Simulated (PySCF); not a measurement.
Gas-phase reaction: AlH2Cl + 3 ClF = AlCl2F + Cl2 + 2 HF

Method: PySCF energies (xtb for GFN2) plus ideal-gas RRHO corrections (1 bar). † marks an energy on the PBE0/def2-TZVP geometry and frequencies; other levels use their own. MP2 freezes the core. 6-31G* has spherical d functions here. All species are closed-shell singlets. B3LYP is the form with VWN-RPA correlation. AlH2Cl: computed as isolated molecules; such fragments, hydroxides, amides, oligomers or adducts are transient or little studied in the gas. MP2 isn't extrapolated to the basis-set limit; its ΔH°(298 K) is -1079.2 kJ in def2-SVP and -1103.9 kJ in def2-TZVPP. The harmonic model lacks anharmonicity and excited electronic states, which grow with temperature; levels with a mode under 35 cm⁻¹ are left out.

| level | ΔE electronic, kJ | ΔH°(298 K), kJ | ΔS°(298 K), J/K | ΔG°(2000 K), kJ |
|---|---|---|---|---|
| B3LYP/6-31G* | -934 | -916 | -26 | -871 |
| GFN2-xTB | -732 | -715 | -24 | -670 |
| HF/6-31G* | -1015 | -997 | -26 | -955 |
| HF/def2-TZVP† | -1084 | -1064 | -25 | -1020 |
| M06-2X/def2-TZVP† | -1062 | -1043 | -25 | -999 |
| MP2/def2-SVP† | -1099 | -1079 | -25 | -1035 |
| PBE0/def2-TZVP | -1036 | -1017 | -25 | -973 |
| r2SCAN/def2-TZVP† | -1046 | -1027 | -25 | -983 |
| LDA/def2-TZVP† | -1012 | -993 | -25 | -949 |
| ωB97M-V/def2-TZVP† | -1031 | -1012 | -25 | -968 |
ΔH° is lowest at MP2/def2-SVP† and highest at GFN2-xTB. No reference value is set beside these.
